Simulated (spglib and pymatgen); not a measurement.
LaGd3(ClO)4: one structure

Space group Amm2 (No. 38); a = 3.9860 Å, b = 7.9700 Å, c = 13.8394 Å, α = β = γ = 90.00°

```tsv
atom	site	symmetry	x	y	z
La	2a	mm2	0.0000	0.0000	0.8404
Gd	2a	mm2	0.0000	0.0000	0.3318
Gd	4e	m..	0.5000	0.2502	0.1659
Cl	2a	mm2	0.0000	0.0000	0.0660
Cl	2a	mm2	0.0000	0.0000	0.5668
Cl	4e	m..	0.5000	0.2424	0.4349
O	2b	mm2	0.5000	0.5000	0.2481
O	2b	mm2	0.5000	0.5000	0.7487
O	4d	m..	0.0000	0.2460	0.2483
```

**Question.** List the strongest reflections for Cu Kα radiation (λ = 1.54184 Å).

**Answer.** Simulated powder pattern, Cu Kα, λ = 1.54184 Å (kinematic, ideal powder, no thermal factors, no anomalous dispersion; the 30 strongest lines at most, above 1 %, up to 2θ = 90°):

```json
[
 {"2θ (°)": "12.79", "d (Å)": "6.920", "I/Imax (%)": "41", "hkl": "(002)"},
 {"2θ (°)": "25.75", "d (Å)": "3.460", "I/Imax (%)": "8.5", "hkl": "(004)"},
 {"2θ (°)": "25.80", "d (Å)": "3.454", "I/Imax (%)": "85", "hkl": "(022)+(102)"},
 {"2θ (°)": "31.75", "d (Å)": "2.818", "I/Imax (%)": "67", "hkl": "(120)"},
 {"2θ (°)": "34.32", "d (Å)": "2.613", "I/Imax (%)": "100", "hkl": "(104)+(024)"},
 {"2θ (°)": "34.36", "d (Å)": "2.610", "I/Imax (%)": "3.8", "hkl": "(122)"},
 {"2θ (°)": "39.05", "d (Å)": "2.307", "I/Imax (%)": "7.4", "hkl": "(006)"},
 {"2θ (°)": "41.32", "d (Å)": "2.185", "I/Imax (%)": "22", "hkl": "(124)"},
 {"2θ (°)": "45.51", "d (Å)": "1.993", "I/Imax (%)": "17", "hkl": "(200)"},
 {"2θ (°)": "45.53", "d (Å)": "1.992", "I/Imax (%)": "17", "hkl": "(040)"},
 {"2θ (°)": "51.18", "d (Å)": "1.785", "I/Imax (%)": "23", "hkl": "(126)"},
 {"2θ (°)": "53.05", "d (Å)": "1.726", "I/Imax (%)": "13", "hkl": "(222)"},
 {"2θ (°)": "53.06", "d (Å)": "1.726", "I/Imax (%)": "13", "hkl": "(142)"},
 {"2θ (°)": "58.13", "d (Å)": "1.587", "I/Imax (%)": "16", "hkl": "(108)+(028)"},
 {"2θ (°)": "58.22", "d (Å)": "1.585", "I/Imax (%)": "21", "hkl": "(224)"},
 {"2θ (°)": "58.23", "d (Å)": "1.584", "I/Imax (%)": "21", "hkl": "(144)"},
 {"2θ (°)": "61.49", "d (Å)": "1.508", "I/Imax (%)": "4.3", "hkl": "(206)"},
 {"2θ (°)": "61.50", "d (Å)": "1.508", "I/Imax (%)": "4.3", "hkl": "(046)"},
 {"2θ (°)": "63.05", "d (Å)": "1.474", "I/Imax (%)": "7.6", "hkl": "(128)"},
 {"2θ (°)": "66.34", "d (Å)": "1.409", "I/Imax (%)": "11", "hkl": "(240)"},
 {"2θ (°)": "72.27", "d (Å)": "1.307", "I/Imax (%)": "3.8", "hkl": "(1 0 10)+(0 2 10)"},
 {"2θ (°)": "75.41", "d (Å)": "1.260", "I/Imax (%)": "5.6", "hkl": "(320)"},
 {"2θ (°)": "75.43", "d (Å)": "1.260", "I/Imax (%)": "5.6", "hkl": "(160)"},
 {"2θ (°)": "76.78", "d (Å)": "1.241", "I/Imax (%)": "7.2", "hkl": "(228)"},
 {"2θ (°)": "76.79", "d (Å)": "1.241", "I/Imax (%)": "7.2", "hkl": "(148)"},
 {"2θ (°)": "76.86", "d (Å)": "1.240", "I/Imax (%)": "4.6", "hkl": "(304)"},
 {"2θ (°)": "76.88", "d (Å)": "1.240", "I/Imax (%)": "5.2", "hkl": "(064)+(322)"},
 {"2θ (°)": "79.75", "d (Å)": "1.202", "I/Imax (%)": "4.3", "hkl": "(246)"},
 {"2θ (°)": "88.37", "d (Å)": "1.106", "I/Imax (%)": "4.9", "hkl": "(326)"},
 {"2θ (°)": "88.39", "d (Å)": "1.106", "I/Imax (%)": "4.9", "hkl": "(166)"}
]
```

Structure: Materials Project mp-1222917, relaxed with DFT. (spglib and pymatgen; tolerance 0.01 Å.)
